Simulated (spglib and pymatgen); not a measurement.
## Sr₂GdMoO₆ in P2₁/c

Space group P2₁/c (No. 14); a = 5.898 Å, b = 5.982 Å, c = 10.155 Å, α = γ = 90.00°, β = 124.81°

| atom | site | symmetry | x | y | z |
|---|---|---|---|---|---|
| Sr | 4e | 1 | 0.2375 | 0.0373 | 0.2492 |
| Gd | 2b | -1 | 0.5000 | 0.5000 | 0.5000 |
| Mo | 2c | -1 | 0.0000 | 0.0000 | 0.5000 |
| O | 4e | 1 | 0.7744 | 0.3016 | 0.0411 |
| O | 4e | 1 | 0.1481 | 0.2716 | 0.4479 |
| O | 4e | 1 | 0.3211 | 0.4758 | 0.2314 |

Problem. Describe the stacking of atomic layers parallel to (100) and the surface mesh of an ideal cut.

Solution. Surface mesh 5.982 Å × 10.155 Å, angle 90.0°, area 60.75 Å². The stacking repeats (up to a lateral shift) every 4.843 Å. Layers (atoms within 0.1 Å grouped), per mesh:

```tsv
layer	height (Å)	atoms	gap to next (Å)
1	0.00	Gd2	0.87
2	0.87	O2	0.43
3	1.30	Sr2 O2	0.40
4	1.70	O2	0.72
5	2.42	Mo2	0.72
6	3.14	O2	0.40
7	3.54	O2 Sr2	0.43
8	3.98	O2	0.87
```

Coordinates from mp-1105454 of the Materials Project (computed, not measured). Worked out with spglib and pymatgen to 0.01 Å.
